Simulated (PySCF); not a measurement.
Gas-phase reaction: Mo2O6 + 4 N + 2 Cl2 → 2 MoO2Cl2 + 2 N2O

Energies from PySCF, thermal terms from the rigid-rotor harmonic-oscillator model, ideal gas at 1 bar. † marks an energy on the PBE0/def2-TZVP geometry and frequencies; other levels use their own. Open shells (unrestricted): N (multiplicity 4); the rest are closed-shell singlets. Mo: scalar-relativistic def2 core potential, no spin-orbit coupling.

PBE/def2-TZVP† gives ΔH°(298 K) = -2087 kJ.

Problem. What do HF/def2-TZVP†, BLYP/def2-TZVP†, PBE/def2-SVP give?

Solution. HF/def2-TZVP†: -771 kJ; BLYP/def2-TZVP†: -2000 kJ; PBE/def2-SVP: -2172 kJ. For scale, ΔH°(298 K) is -2087 kJ at this level, -1835 kJ at ωB97M-V/def2-TZVP†, and runs from -3481 to -771 kJ over the 17 levels computed.
